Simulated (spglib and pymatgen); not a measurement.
Space group Cm (No. 8); a = 14.915 Å, b = 4.032 Å, c = 14.572 Å, α = γ = 90.00°, β = 109.98°

```json
[
 {"atom": "Te", "site": "2a", "symmetry": "m", "x": "0.3858", "y": "0.0000", "z": "0.3221"},
 {"atom": "Te", "site": "2a", "symmetry": "m", "x": "0.0753", "y": "0.0000", "z": "0.5530"},
 {"atom": "Te", "site": "2a", "symmetry": "m", "x": "0.2687", "y": "0.5000", "z": "0.7887"},
 {"atom": "Te", "site": "2a", "symmetry": "m", "x": "0.0404", "y": "0.0000", "z": "0.8273"},
 {"atom": "Te", "site": "2a", "symmetry": "m", "x": "0.3541", "y": "0.0000", "z": "0.5950"},
 {"atom": "Te", "site": "2a", "symmetry": "m", "x": "0.1651", "y": "0.5000", "z": "0.3735"},
 {"atom": "Te", "site": "2a", "symmetry": "m", "x": "0.4648", "y": "0.5000", "z": "0.1079"},
 {"atom": "As", "site": "2a", "symmetry": "m", "x": "0.0031", "y": "0.5000", "z": "0.0008"},
 {"atom": "As", "site": "2a", "symmetry": "m", "x": "0.1939", "y": "0.0000", "z": "0.2597"},
 {"atom": "As", "site": "2a", "symmetry": "m", "x": "0.3774", "y": "0.5000", "z": "0.4637"},
 {"atom": "As", "site": "2a", "symmetry": "m", "x": "0.0489", "y": "0.5000", "z": "0.6781"},
 {"atom": "As", "site": "2a", "symmetry": "m", "x": "0.2310", "y": "0.0000", "z": "0.8966"},
 {"atom": "I", "site": "2a", "symmetry": "m", "x": "0.1969", "y": "0.5000", "z": "0.0760"}
]
```

Question: Generate every atomic position in the conventional cell.

Answer: 26 atoms, in fractional coordinates:

```tsv
atom	x	y	z
Te	0.3858	0.0000	0.3221
Te	0.8858	0.5000	0.3221
Te	0.0753	0.0000	0.5530
Te	0.5753	0.5000	0.5530
Te	0.2687	0.5000	0.7887
Te	0.7687	0.0000	0.7887
Te	0.0404	0.0000	0.8273
Te	0.5404	0.5000	0.8273
Te	0.3541	0.0000	0.5950
Te	0.8541	0.5000	0.5950
Te	0.1651	0.5000	0.3735
Te	0.6651	0.0000	0.3735
Te	0.4648	0.5000	0.1079
Te	0.9648	0.0000	0.1079
As	0.0031	0.5000	0.0008
As	0.5031	0.0000	0.0008
As	0.1939	0.0000	0.2597
As	0.6939	0.5000	0.2597
As	0.3774	0.5000	0.4637
As	0.8774	0.0000	0.4637
As	0.0489	0.5000	0.6781
As	0.5489	0.0000	0.6781
As	0.2310	0.0000	0.8966
As	0.7310	0.5000	0.8966
I	0.1969	0.5000	0.0760
I	0.6969	0.0000	0.0760
```

The structure is the DFT-relaxed one (GGA, GGA+U or r2SCAN) of Materials Project entry mp-541032. (spglib and pymatgen; tolerance 0.01 Å.)
